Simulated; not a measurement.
# Phonons of NbAgB in the AlB2 type, part 2 of 3

The plan: relax NbAgB in the AlB2 type, check its phonons, and, if the lattice is stable, compute its Eliashberg function and ρ(T).

DFT LDA, scalar-relativistic, plane waves, PAW; PAW set soft_1.

So far. Step 2 (Relaxing cell and atoms): The largest force is now zero by symmetry and the largest stress component 0.0027 GPa. Step 3 (Tight relaxation): The largest force is now zero by symmetry and the largest stress component 0.0013 GPa, small enough for phonons. The relaxed cell has a = 3.892, c = 3.015 Å (conventional setting).

The structure was built from a prototype and need not be the compound's stable phase.

**4. Lattice stability: q 2×2×2, k 6×6×6**

Couplings are defined for a stable lattice alone, so phonons come first.

Contents of input.yaml:

```yaml
crystal:
  lattice:
    - [3.8922645696, 0.0, 0.0]
    - [-1.9461322848, 3.3707999955, 0.0]
    - [0.0, 0.0, 3.0152166112]
  atoms:
    - { symbol: Nb, position: [0.0, 0.0, 0.0] }
    - { symbol: B, position: [0.3333333333, 0.6666666667, 0.5] }
    - { symbol: Ag, position: [0.6666666667, 0.3333333333, 0.5] }
kpoints:
  mp_grid: { grid: [6, 6, 6] }
hamiltonian:
  xc: lda
  pseudopotentials: { kind: paw, paw: { folder: soft_1 }, xc_functional: pbe }
scf:
  occupations: { method: methfessel_paxton, width: 0.2 }
output:
  eigenvalues: true
phonons:
  method: dfpt
  qmesh: [2, 2, 2]
  temperatures: { t_max: 1000, t_step: 50 }
  qpath:
    path:
      - [[0.0, 0.0, 0.0], [0.5, 0.0, 0.0], [0.33333333, 0.33333333, 0.0], [0.0, 0.0, 0.0], [0.0, 0.0, 0.5], [0.5, 0.0, 0.5], [0.33333333, 0.33333333, 0.5], [0.0, 0.0, 0.5]]
      - [[0.5, 0.0, 0.5], [0.5, 0.0, 0.0]]
      - [[0.33333333, 0.33333333, 0.5], [0.33333333, 0.33333333, 0.0]]
    npoints: 10
```

Run with:

```
> dft run input.yaml --threads 4 --pin off --max-ram 12288MiB --backend cpu --events-out ev --progress --plain --runs-dir out
```

Numbers of over 12 decimals in the logs are rounded to 6 here.

The program printed:

```text
[...]
Crystal: 3 atoms, lattice volume = 39.560 Å³
Basis set: ecut = 420 eV, 743 PW (Γ), exchange–correlation on 54×54×48 points (8 copies of the dense FFT grid, shifted against one another)
Bands: 22, of which v1, the nominal top of the filled ones, is band 18 counted from 1 (17 counted from 0)
Symmetry: 12 space group operations
k-points: 28 of 216 (time reversal used)
[...]
SCF iter   1: F=—  HF=-12052.744387 eV  |F-HF|=—  |Δ(HF+E_count)|=         —  Δρ=1.82e-1  dr2=1.71e1  ethr=3.10e-3  ⟨swp⟩=4.1  Hψ=2230  notcnv=0
[...]
SCF iter  11: F=-12049.238166 eV  HF=-12049.238166 eV  |F-HF|=0.00e0  |Δ(HF+E_count)|=  4.73e-11  S|Δr|=    0.00e0  Δρ=4.97e-8  dr2=9.72e-13  ethr=1.00e-12  ⟨swp⟩=4.7  Hψ=2807  notcnv=0
SCF 1 converged in 11 iterations: F = -12049.238166 eV  dr2 = 9.72e-13
[...]
phonons: the bands overlap, so this run is a metal and interpolates without the dipole-dipole term. If the crystal is really an insulator or semiconductor, its LO-TO splitting is missing
NSCF: frozen V_eff on 28 k-points
[...]
DFPT response loops at q = (0, 0, 0) (fractional): preconditioner auto → Kerker (q_TF=auto, 2.673 Å⁻¹) (partly filled bands, converged f_vac=0.000); β = 1.00, the filter's whole step (`scf.mixing.beta` (0.50) is not read by the response loops under this deck's `scf.mixing.preconditioner`; to damp them name `kerker` or `kerker_dos`, under which they read `scf.mixing.beta`, and type it under 1.00, their step now; both keys bind the ground state too); Broyden in place of MSR1
[...]
SCF converged after 11 iterations
Stability not checked: this state was not tested for a lower state beside it, because cold or Methfessel-Paxton smearing, or corrected tetrahedra, fill the levels in a way that the test cannot read (fill_not_monotonic; see scf.lower_state_search)
Free energy (F): -12049.238166 eV
[...]
Internal energy: -12049.232552 eV  (E = F + TS)
E sigma→0 (E₀):  -12049.236762 eV
Entropy (-TS):   -0.005614 eV (-1.871 meV/atom)
Fermi energy:    18.004635 eV
[...]
--- Band table (eV; the first three rows and the last of 28) ---
  k-point 0: bands = [... 14 lower, 15.7852, 15.7852, 16.3266, 19.9361, 19.9361, 20.5600, 21.5452, 23.0004]
  k-point 1: bands = [... 14 lower, 16.3106, 16.3106, 16.7794, 19.2629, 19.2629, 19.4946, 21.6606, 23.0816]
  k-point 2: bands = [... 14 lower, 15.7778, 17.5622, 17.5622, 18.5809, 18.5809, 20.4188, 21.8096, 21.8096]
  k-point 27: bands = [... 14 lower, 14.6783, 15.3334, 16.3483, 16.6247, 20.6675, 21.3207, 21.7328, 21.8293]
--- Phonons (Γ-DFPT): 6 representative perturbations + reference (Σ response iterations 18) ---
  ASR residual: 3.841e-5 → 0.000e0 eV/Å²; symmetrization residual: 2.492e-6 eV/Å²
  ASR residual per site (eV/Å²): 3.84e-5 1.93e-5 3.59e-6
  Γ frequencies (cm⁻¹): -128.90 0.00 0.00 0.00 171.08 251.45 251.45 450.69 450.69
--- Phonons (arbitrary-q DFPT): 4 irreducible q on the 2×2×2 mesh ---
  q = [0.0000, 0.0000, 0.0000] (star 1, of the zone-centre solve; hermiticity 2.96e-7, symmetrization 8.24e-13): -128.90 0.00 0.00 0.00 171.08 251.45 251.45 450.69 450.69
  q = [0.0000, 0.0000, -0.5000] (star 1, 6 solved perturbations in 240 linear systems a pass and spin channel, the states on 52 of 216 k-point pairs; hermiticity 6.92e-8, symmetrization 1.81e-12): 48.02 167.26 167.26 180.98 195.51 195.51 233.13 437.06 437.06
  q = [0.0000, -0.5000, 0.0000] (star 3, 9 solved perturbations on 52 of 216 k-point pairs; hermiticity 2.39e-7, symmetrization 6.33e-14): -102.79 -37.00 114.99 143.85 166.45 226.28 250.26 461.66 484.21
[...]
sum rule: each row above includes the acoustic sum rule's correction from the zone centre's row sums; it moved no ω² by more than (0.70 cm⁻¹)²
  mesh force constants: q→R imaginary residual 2.80e-17; ASR residual 3.841e-5 → 0.000e0 eV/Å²; symmetrization residual 2.132e-14 eV/Å²
  interpolated dispersion: 93 rows × 9 modes
  density of states and harmonic sums: on the 18×18×20 q-mesh, interpolated from the force constants of a 2×2×2 supercell (no non-analytic term)
  largest difference from the sums on the solved wave vectors: F 1.66e-1 eV, S 2.20e-4 and C_V 5.78e-5 eV/K
  zero-point energy: 0.117658 eV/cell   skipped modes (ω ≤ 0): 404, of them read as no rigid motion or as one in doubt: 401 (9.941e-1 modes/cell left out, lowest -128.90 cm⁻¹)   left out of the sums: 1.11e-1 of the cell's modes: C_V's classical limit lies that fraction below 3 k_B per atom; for a crystal, a wire or a layer, F and S can be off by more, and a phonons.interpolated_qmesh denser along its periods is the remedy for the sampling
```

Wall time 31 s (4 threads of Arm Neoverse V2, shared host); peak memory 0.53 GiB; 2 min of CPU time.

This step gave:

- share of imaginary modes in the plain interpolation between solved wavevectors: 0.11
- highest frequency, solved or plainly interpolated: 485.8 cm⁻¹

Solved on the 2×2×2 mesh alone; all other wavevectors are interpolated. Phonon branches along the path, in cm⁻¹:

| point | branch 1 | branch 2 | branch 3 | branch 4 | branch 5 | branch 6 | branch 7 | branch 8 | branch 9 |
| --- | --- | --- | --- | --- | --- | --- | --- | --- | --- |
| Γ | -129 | 0 | 0 | 0 | 171 | 252 | 252 | 451 | 451 |
| halfway | -116 | 22 | 75 | 112 | 171 | 235 | 248 | 456 | 468 |
| M | -103 | -37 | 115 | 144 | 166 | 226 | 250 | 462 | 484 |
| halfway | -96 | 28 | 122 | 147 | 160 | 203 | 265 | 464 | 485 |
| K | -88 | 53 | 140 | 144 | 156 | 181 | 272 | 466 | 486 |
| halfway | -112 | 33 | 85 | 121 | 170 | 225 | 253 | 458 | 472 |
| Γ | -129 | 0 | 0 | 0 | 171 | 252 | 252 | 451 | 451 |
| halfway | -64 | 99 | 99 | 125 | 199 | 234 | 234 | 444 | 444 |
| A | 48 | 167 | 167 | 181 | 196 | 196 | 233 | 437 | 437 |
| halfway | -53 | 138 | 140 | 167 | 192 | 225 | 248 | 435 | 452 |
| L | -103 | 101 | 123 | 167 | 189 | 236 | 266 | 432 | 467 |
| halfway | -103 | 65 | 122 | 182 | 190 | 240 | 261 | 437 | 464 |
| H | -105 | 16 | 121 | 175 | 206 | 244 | 256 | 443 | 461 |
| halfway | -66 | 122 | 133 | 177 | 189 | 229 | 250 | 436 | 454 |
| A | 48 | 167 | 167 | 181 | 196 | 196 | 233 | 437 | 437 |
| jump to L | -103 | 101 | 123 | 167 | 189 | 236 | 266 | 432 | 467 |
| halfway | -57 | 48 | 92 | 132 | 207 | 232 | 249 | 447 | 476 |
| M | -103 | -37 | 115 | 144 | 166 | 226 | 250 | 462 | 484 |
| jump to H | -105 | 16 | 121 | 175 | 206 | 244 | 256 | 443 | 461 |
| halfway | 16 | 58 | 69 | 110 | 224 | 225 | 251 | 454 | 473 |
| K | -88 | 53 | 140 | 144 | 156 | 181 | 272 | 466 | 486 |

The phonon branches as a text plot (rows in cm⁻¹):

```
    473 |  **************             ********     **************
    447 |*****        ****************   ********** ***** *****
    422 |                            ****          *
    396 |
    371 |
    345 |
    319 |
    294 |
    268 |       ******                ********     **         ***
    242 |*******      ********  ******************************
    217 |    ****    **       **  ****     *   ***  ***  *** **
    191 |        ****       **  *********** ********   *       **
    166 |*******************   ********** ***  *****    ****    *
    140 |    *********        **    **        ***   * ** *      *
    114 |   * ****  ****     **       ******** *   ***   ***** *
     89 |  ***        * *   **         **    **    ** * *   * *
     63 | **      **   **  **            *           * *    *****
     38 |**      *  ****** *    ****      * *    **   **   *
     12 |****            **    *           *    *       * *  *
    -14 |    *  *                                             *
    -39 |     **              *                          *
    -65 |                           **         *     ***    *  *
    -90 |      *******       *        ****   **    **   ****    *
   -116 |******       *******             ***
         Γ     M   K      Γ      A     L   H     A|L    M|H     K
```

Among the solved wavevectors the lowest mode, translations apart, is -129 cm⁻¹, imaginary.

**5. Phonons by linear response: q 3×3×2, k 6×6×8**

An imaginary mode on so few k-points may come from the sampling, so the phonons are repeated with another q and k mesh.

input.yaml, as its differences from that of step 4:

```diff
@@ -10,3 +10,3 @@
 kpoints:
-  mp_grid: { grid: [6, 6, 6] }
+  mp_grid: { grid: [6, 6, 8] }
 hamiltonian:
@@ -20,3 +20,3 @@
   method: dfpt
-  qmesh: [2, 2, 2]
+  qmesh: [3, 3, 2]
   temperatures: { t_max: 1000, t_step: 50 }
```

The program printed:

```text
[...]
Crystal: 3 atoms, lattice volume = 39.560 Å³
Basis set: ecut = 420 eV, 743 PW (Γ), exchange–correlation on 54×54×48 points (8 copies of the dense FFT grid, shifted against one another)
Bands: 22, of which v1, the nominal top of the filled ones, is band 18 counted from 1 (17 counted from 0)
Symmetry: 12 space group operations
k-points: 35 of 288 (time reversal used)
[...]
SCF iter   1: F=—  HF=-12052.753159 eV  |F-HF|=—  |Δ(HF+E_count)|=         —  Δρ=1.81e-1  dr2=1.68e1  ethr=3.10e-3  ⟨swp⟩=4.0  Hψ=2809  notcnv=0
[...]
SCF iter  11: F=-12049.248356 eV  HF=-12049.248356 eV  |F-HF|=3.64e-12  |Δ(HF+E_count)|=  7.28e-12  S|Δr|=    0.00e0  Δρ=2.39e-8  dr2=1.35e-13  ethr=1.00e-12  ⟨swp⟩=5.2  Hψ=3157  notcnv=0
SCF 1 converged in 11 iterations: F = -12049.248356 eV  dr2 = 1.35e-13
[...]
SCF converged after 11 iterations
[...]
Free energy (F): -12049.248356 eV
[...]
Internal energy: -12049.247190 eV  (E = F + TS)
E sigma→0 (E₀):  -12049.248065 eV
Entropy (-TS):   -0.001166 eV (-0.389 meV/atom)
Fermi energy:    18.099823 eV
[...]
--- Band table (eV; the first three rows and the last of 35) ---
  k-point 0: bands = [... 14 lower, 15.7834, 15.7834, 16.3411, 19.9443, 19.9443, 20.5540, 21.5412, 22.9964]
  k-point 1: bands = [... 14 lower, 16.0873, 16.0873, 16.6466, 19.5041, 19.5041, 19.8243, 21.6211, 23.1447]
  k-point 2: bands = [... 14 lower, 16.6094, 16.8859, 16.8859, 18.8472, 18.8472, 19.4748, 21.7363, 22.5962]
  k-point 34: bands = [... 14 lower, 14.6751, 15.3292, 16.3479, 16.6233, 20.6785, 21.3240, 21.7307, 21.8280]
[...]
ASR residual: 1.921e-5 → 0.000e0 eV/Å²; symmetrization residual: 2.035e-6 eV/Å²
  ASR residual per site (eV/Å²): 1.92e-5 8.00e-6 5.02e-6
  Γ frequencies (cm⁻¹): -100.00 0.00 0.00 0.00 177.81 250.93 250.93 448.83 448.83
--- Phonons (arbitrary-q DFPT): 6 irreducible q on the 3×3×2 mesh ---
[...]
interpolated dispersion: 93 rows × 9 modes
[...]
```

Elapsed: 71 s, on 4 threads; peak memory 0.62 GiB; 4.5 min of CPU time.

Numbers from this step:

```yaml
share_of_imaginary_modes_in_the_plain_interpolation_between_solved_wavevectors: 0.1011
highest_frequency_solved_or_plainly_interpolated: 499.1 cm⁻¹
```

Solved on the 3×3×2 mesh alone; all other wavevectors are interpolated. Phonon branches along the path, in cm⁻¹:

| point | branch 1 | branch 2 | branch 3 | branch 4 | branch 5 | branch 6 | branch 7 | branch 8 | branch 9 |
| --- | --- | --- | --- | --- | --- | --- | --- | --- | --- |
| Γ | -100 | 0 | 0 | 0 | 178 | 251 | 251 | 449 | 449 |
| halfway | -116 | 16 | 84 | 109 | 179 | 236 | 250 | 460 | 470 |
| M | -104 | -21 | 117 | 140 | 167 | 226 | 252 | 470 | 488 |
| halfway | -87 | -10 | 120 | 147 | 158 | 204 | 264 | 466 | 494 |
| K | -61 | 20 | 129 | 141 | 160 | 183 | 270 | 464 | 499 |
| halfway | -113 | -10 | 92 | 121 | 177 | 226 | 255 | 460 | 476 |
| Γ | -100 | 0 | 0 | 0 | 178 | 251 | 251 | 449 | 449 |
| halfway | 12 | 104 | 104 | 130 | 204 | 237 | 237 | 446 | 446 |
| A | 72 | 170 | 170 | 185 | 205 | 205 | 238 | 444 | 444 |
| halfway | 42 | 113 | 141 | 170 | 197 | 235 | 250 | 441 | 457 |
| L | -86 | 96 | 99 | 167 | 191 | 240 | 264 | 435 | 468 |
| halfway | -87 | 54 | 96 | 184 | 188 | 247 | 259 | 439 | 463 |
| H | -89 | -39 | 94 | 180 | 204 | 253 | 253 | 445 | 456 |
| halfway | 10 | 105 | 122 | 178 | 193 | 239 | 252 | 442 | 458 |
| A | 72 | 170 | 170 | 185 | 205 | 205 | 238 | 444 | 444 |
| jump to L | -86 | 96 | 99 | 167 | 191 | 240 | 264 | 435 | 468 |
| halfway | -55 | 26 | 96 | 131 | 208 | 234 | 250 | 453 | 478 |
| M | -104 | -21 | 117 | 140 | 167 | 226 | 252 | 470 | 488 |
| jump to H | -89 | -39 | 94 | 180 | 204 | 253 | 253 | 445 | 456 |
| halfway | 39 | 50 | 57 | 105 | 222 | 231 | 250 | 455 | 478 |
| K | -61 | 20 | 129 | 141 | 160 | 183 | 270 | 464 | 499 |

The phonon branches as a text plot (rows in cm⁻¹):

```
    486 |   ***********                              *****   ****
    461 |*******************       **************  ** ***********
    435 |                   **************************    **
    409 |
    384 |
    358 |
    333 |
    307 |
    281 |         **                                            *
    256 |*********  *********       *************  ********* ***
    230 |  *****      ***    ************      *********** ****
    205 |       **  **       ** *******   ***  ****** *   *   **
    179 |*******  **  *******   *******************    ** *    **
    153 |       ******        *** ***           ** **  *** *
    128 |   ********* *       **     *         **    **     *  **
    102 |  ***       ***     *      ************   ****  **  * *
     76 |  *           **   **  ****    *    *   ** *  **  ** *
     51 | *             *  *  **    *    *      *    * *    ** *
     25 |***      **    **                *           * *     * *
      0 |** **   *  * ** **                    *         *
    -26 |     ***    *               *      *             **
    -52 |         *          *             *  *      **     *  **
    -77 |        * **      **         ********     **  *  **
   -103 |********    ******                             **
         Γ     M   K      Γ      A     L   H     A|L    M|H     K
```

Lowest modes at the softest wavevector of the mesh. Modes at q = (0.333, 0.000, 0.000), with each element's share of the kinetic energy (negative means imaginary):

| mode | frequency (cm⁻¹) | Nb % | B % | Ag % |
| --- | --- | --- | --- | --- |
| 1 | -113.8 | 9 | 90 | 1 |
| 2 | 4.9 | 44 | 3 | 52 |
| 3 | 101.5 | 40 | 8 | 53 |
| 4 | 126.7 | 59 | 1 | 40 |
| 5 | 175.4 | 51 | 2 | 46 |
| 6 | 230.4 | 41 | 3 | 56 |

Displacements in mode 1 (-113.8 cm⁻¹), the largest set to 1, in the home cell (x, y, z of the real part, then of the imaginary part):
```
Nb1  0.00  0.00 -0.10  0.00  0.00  0.04
B2   0.00  0.00  1.00  0.00  0.00  0.00
Ag3  0.00  0.00 -0.01  0.00  0.00 -0.03
```

Displacements in mode 3 (101.5 cm⁻¹), the largest set to 1, in the home cell (x, y, z of the real part, then of the imaginary part):
```
Nb1  0.00  0.00  0.74  0.00  0.00 -0.25
B2   0.00  0.00  1.00  0.00  0.00  0.01
Ag3  0.00  0.00  0.22  0.00  0.00  0.80
```

The modes has structure finer than the step of the table below, so its rows give means over 25 cm⁻¹, whole bins alone (the curve runs from -126 to 524 cm⁻¹). Peaks (cm⁻¹: height): Ag -60.1: 0.0051, 160.3: 0.0170, 250.2: 0.0258; B -101.0: 0.00818, 95.0: 0.0114, 462.5: 0.0517; Nb 246.1: 0.0309.

Phonopy on the run's constants, 17x17x19 mesh, Gaussian sigma 4.6 cm⁻¹. Modes against wavenumber; means over each step; values in 1/cm⁻¹/cell:

| wavenumber (cm⁻¹) | Ag | B | Nb |
| --- | --- | --- | --- |
| -100 | 5.1e-4 | 0.00725 | 8.9e-4 |
| -75 | 0.00419 | 0.00574 | 0.00325 |
| -50 | 0.00389 | 0.00314 | 0.00273 |
| -25 | 0.00144 | 7.6e-4 | 9.3e-4 |
| 0 | 0.00125 | 2.3e-4 | 0.00109 |
| 25 | 0.00469 | 0.00209 | 0.00387 |
| 50 | 0.00734 | 0.00485 | 0.00567 |
| 75 | 0.00746 | 0.00552 | 0.00636 |
| 100 | 0.00870 | 0.00758 | 0.00770 |
| 125 | 0.00913 | 0.00147 | 0.00799 |
| 150 | 0.0144 | 0.00113 | 0.00970 |
| 175 | 0.0101 | 8.6e-4 | 0.0101 |
| 200 | 0.00580 | 4.8e-4 | 0.0127 |
| 225 | 0.0139 | 0.00119 | 0.0204 |
| 250 | 0.0207 | 0.00123 | 0.0248 |
| 275 | 0.00185 | 4.8e-5 | 0.00159 |
| 300 | 0 | 0 | 0 |
| 325 | 0 | 0 | 0 |
| 350 | 0 | 0 | 0 |
| 375 | 0 | 0 | 0 |
| 400 | 0 | 0 | 0 |
| 425 | 8.6e-5 | 0.00266 | 3.0e-6 |
| 450 | 0.00210 | 0.0409 | 4.6e-5 |
| 475 | 0.00201 | 0.0278 | 3.5e-5 |
| 500 | 3.4e-4 | 0.00398 | 2.9e-6 |

No LO-TO term; unit eigenvectors of the mass-weighted matrix. The modes at Γ (shares of kinetic energy by element, %) (negative means imaginary):

```csv
mode,frequency (cm⁻¹),symmetry,Nb %,B %,Ag %
1,-100.0,A2'',4,94,1
2,0.0,unnamed,44,5,51
3,0.0,unnamed,44,5,51
4,0.0,unnamed,44,5,51
5,177.8,A2'',52,1,48
6,250.9,E',56,4,40
7,250.9,E',56,4,40
8,448.8,E',0,91,9
9,448.8,E',0,91,9
```

Displacements in mode 1 (-100.0 cm⁻¹), the largest set to 1:
```
Nb1  0.00  0.00 -0.07
B2   0.00  0.00  1.00
Ag3  0.00  0.00 -0.04
```

Displacements in mode 7 (250.9 cm⁻¹), the largest set to 1:
```
Nb1  0.46  1.00  0.00
B2  -0.33 -0.73  0.00
Ag3 -0.36 -0.79  0.00
```

Among the solved wavevectors the lowest mode, translations apart, is -114 cm⁻¹, imaginary.

(Part 2 of 3 ends here.)

[Logs are printed without paths, hosts, clocks, repeated set-up lines and the standing remarks that a program may print on its own settings, such as how far it seeks lower states.]

[Hosts, paths, dates, database ids (printed as entryN), source tags and the programs' standing remarks are cut or masked in the printed files.]
